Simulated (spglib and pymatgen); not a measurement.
```yaml
crystal:
  lattice:
    - [-4.04216, 4.04216, 4.04216]
    - [4.04216, -4.04216, 4.04216]
    - [4.04216, 4.04216, -4.04216]
  atoms:
    - { symbol: Ce, position: [0.00000, 0.00000, 0.00000] }
    - { symbol: P, position: [0.85703, 0.64448, 0.50151] }
    - { symbol: P, position: [0.14297, 0.35552, 0.49849] }
    - { symbol: P, position: [0.14297, 0.64448, 0.78745] }
    - { symbol: P, position: [0.85703, 0.35552, 0.21255] }
    - { symbol: P, position: [0.50151, 0.85703, 0.64448] }
    - { symbol: P, position: [0.49849, 0.14297, 0.35552] }
    - { symbol: P, position: [0.78745, 0.14297, 0.64448] }
    - { symbol: P, position: [0.21255, 0.85703, 0.35552] }
    - { symbol: P, position: [0.64448, 0.50151, 0.85703] }
    - { symbol: P, position: [0.35552, 0.49849, 0.14297] }
    - { symbol: P, position: [0.64448, 0.78745, 0.14297] }
    - { symbol: P, position: [0.35552, 0.21255, 0.85703] }
    - { symbol: Os, position: [0.50000, 0.50000, 0.50000] }
    - { symbol: Os, position: [0.00000, 0.00000, 0.50000] }
    - { symbol: Os, position: [0.50000, 0.00000, 0.00000] }
    - { symbol: Os, position: [0.00000, 0.50000, 0.00000] }
```

Question: Compute the reciprocal basis b1, b2, b3 (a_i·b_j = 2π δ_ij).

Answer: rows in 1/Å:
```
0.0000  0.7772  0.7772
0.7772  0.0000  0.7772
0.7772  0.7772  0.0000
```

Zone volume 0.9389 Å⁻³.

Question: Reduce the Γ-centred 4×4×4 Monkhorst–Pack mesh by symmetry and time reversal: how many points are left?

Answer: 8 of 64.

Coordinates from mp-1021505 of the Materials Project (computed, not measured). Worked out with spglib and pymatgen to 0.01 Å.
